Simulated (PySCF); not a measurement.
Gas-phase reaction: H2Se + c-Si3H6 → SiSe + 2 SiH4

Computed with PySCF and rigid-rotor harmonic-oscillator thermochemistry at 1 bar. † marks an energy on the PBE0/def2-TZVP geometry and frequencies. CCSD(T) freezes the core. All species are closed-shell singlets. Se: all electrons, no relativistic terms. c-Si3H6: computed as isolated molecules; such fragments, hydroxides, amides, oligomers or adducts are transient or little studied in the gas. CCSD(T) isn't extrapolated to the basis-set limit.

PBE0/def2-QZVP† gives ΔH°(298 K) = -31 kJ.

Task: What do LDA/def2-TZVP†, CCSD(T)/def2-TZVPP†, ωB97X-V/def2-TZVP† give?

Result: LDA/def2-TZVP†: 11 kJ; CCSD(T)/def2-TZVPP†: -76 kJ; ωB97X-V/def2-TZVP†: -40 kJ. For scale, ΔH°(298 K) is -31 kJ at this level, -73 kJ at ωB97M-V/def2-TZVP†, and runs from -301 to 11 kJ over the 20 levels computed.
